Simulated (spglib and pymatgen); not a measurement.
Simulated powder pattern, Cu Kα1, λ = 1.54056 Å (kinematic, ideal powder, no thermal factors, no anomalous dispersion; the 14 strongest lines at most, above 1 %, up to 2θ = 90°):

```
2θ (°)  I/Imax (%)
------  ----------
30.35          100
33.02           60
34.06           61
38.79           22
40.10           24
41.76           24
47.04          7.1
51.83           18
54.94           32
58.31           13
61.90           23
65.04           12
69.22          9.6
70.71          6.6
```

Problem. Which structure gives this pattern?
A. Hf10MnSb5, I422 (No. 97), a = b = 10.9924 Å, c = 5.5527 Å, α = β = γ = 90.00°
B. Er5Ni2Sb, I4/mcm (No. 140), a = b = 7.5203 Å, c = 13.1827 Å, α = β = γ = 90.00°
C. Er6MnSb2, P-62m (No. 189), a = b = 8.0359 Å, c = 4.3221 Å, α = β = 90.00°, γ = 120.00°
D. Mn(SbS2)2, C2/m (No. 12), a = 12.6778 Å, b = 3.8294 Å, c = 15.5028 Å, α = γ = 90.00°, β = 113.70°

Solution. C, Er6MnSb2, P-62m (No. 189), a = b = 8.0359 Å, c = 4.3221 Å, α = β = 90.00°, γ = 120.00°

Other candidates: Hf10MnSb5, DFT-relaxed, Materials Project mp-1224484; Mn(SbS2)2, DFT-relaxed, Materials Project mp-10412; Er5Ni2Sb, DFT-relaxed, Materials Project mp-1213207.

The structure is the DFT-relaxed one (GGA, GGA+U or r2SCAN) of Materials Project entry mp-1205843. (spglib and pymatgen; tolerance 0.01 Å.)
